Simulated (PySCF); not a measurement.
Gas-phase reaction: WO₂(OH)₂ + 3 O ⇌ WO₃ + 2 HO₂

Method: PySCF energies (xtb for GFN2) plus ideal-gas RRHO corrections (1 bar). † marks an energy on the PBE0/def2-TZVP geometry and frequencies; other levels use their own. CCSD(T) freezes the core. Open shells (unrestricted): O (multiplicity 3, electronic degeneracy 9), HO₂ (multiplicity 2); the rest are closed-shell singlets. GFN2 has no spin-polarisation term. Spin-orbit splitting is ignored; it lowers the true energy and changes the entropy of O. W: scalar-relativistic def2 core potential, no spin-orbit coupling. No R ln 2 is added for the mirror-image form of WO₂(OH)₂. CCSD(T) isn't extrapolated to the basis-set limit; its ΔH°(298 K) is -60.5 kJ in def2-SVP and -91.2 kJ in def2-TZVPP. The harmonic model lacks anharmonicity and excited electronic states, which grow with temperature; levels with a mode under 35 cm⁻¹ are left out. Warning, large T1 diagnostic: WO₂(OH)₂, WO₃ (CCSD(T)/def2-SVP†, CCSD(T)/def2-TZVPP†). Warning, point group unlike the PBE0 one: WO₂(OH)₂ (GFN2-xTB).

ΔH° and ΔS° at 298 K: CCSD(T)/def2-SVP† -60 kJ, -77 J/K; CCSD(T)/def2-TZVPP† -91 kJ, -77 J/K; GFN2-xTB -1081 kJ, -80 J/K; PBE0/def2-TZVP -166 kJ, -77 J/K; LDA/def2-TZVP† -480 kJ, -77 J/K.

### Question
With the heat capacities included, give log10 K (1 bar) at 600, 800, 1000, 1400, 2000 K from CCSD(T)/def2-SVP†, CCSD(T)/def2-TZVPP†, GFN2-xTB, PBE0/def2-TZVP, LDA/def2-TZVP†.

### Answer
| T (K) | CCSD(T)/def2-SVP† | CCSD(T)/def2-TZVPP† | GFN2-xTB | PBE0/def2-TZVP | LDA/def2-TZVP† |
|---|---|---|---|---|---|
| 600 | 0.9 | 3.5 | 89.6 | 10.0 | 37.4 |
| 800 | -0.8 | 1.2 | 65.7 | 6.1 | 26.6 |
| 1000 | -1.8 | -0.2 | 51.3 | 3.7 | 20.1 |
| 1400 | -3.1 | -2.0 | 34.8 | 0.8 | 12.5 |
| 2000 | -4.3 | -3.5 | 22.2 | -1.5 | 6.7 |
